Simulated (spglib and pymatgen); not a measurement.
**LaHo₃S₆ in P2₁/m**

Space group P2₁/m (No. 11); a = 11.0646 Å, b = 3.9955 Å, c = 11.3274 Å, α = 90.00°, β = 108.85°, γ = 90.00°

```csv
atom,site,symmetry,x,y,z
La,2e,m,0.5509,0.7500,0.1954
Ho,2e,m,0.1786,0.7500,0.0011
Ho,2e,m,0.0552,0.2500,0.6666
Ho,2e,m,0.3386,0.2500,0.4117
S,2e,m,0.0219,0.2500,0.8887
S,2e,m,0.3020,0.7500,0.2511
S,2e,m,0.1069,0.2500,0.4432
S,2e,m,0.5822,0.2500,0.4084
S,2e,m,0.7699,0.2500,0.2298
S,2e,m,0.3789,0.2500,0.0367
```

Task: Do the factor-group analysis of the Γ-point phonons.

Result: Point group 2/m, 20 atoms in the primitive cell, 60 modes. Γ = 20Ag + 10Bg + 10Au + 20Bu. Acoustic: Au + 2Bu. IR active: 9Au + 18Bu. Raman active: 20Ag + 10Bg. Silent: none. (Labels as in phonopy's character tables, standard setting.)

Task: Can this crystal be polar, piezoelectric or chiral, and how many independent tensor components has it?

Result: Point group: 2/m
Centre of inversion: yes
Chiral (Sohncke) group: no
Spontaneous polarisation: forbidden
Dielectric tensor: 4 independent; non-zero ε11, ε22, ε33, ε13
Piezoelectric tensor: all zero
Elastic tensor: 13 independent; non-zero C11, C12, C13, C15, C22, C23, C25, C33, C35, C44, C46, C55, C66

(Cartesian frame: b along y, a along x; Voigt indices.)

The structure is the DFT-relaxed one (GGA, GGA+U or r2SCAN) of Materials Project entry mp-1188862. Analysis: spglib and pymatgen, 0.01 Å.
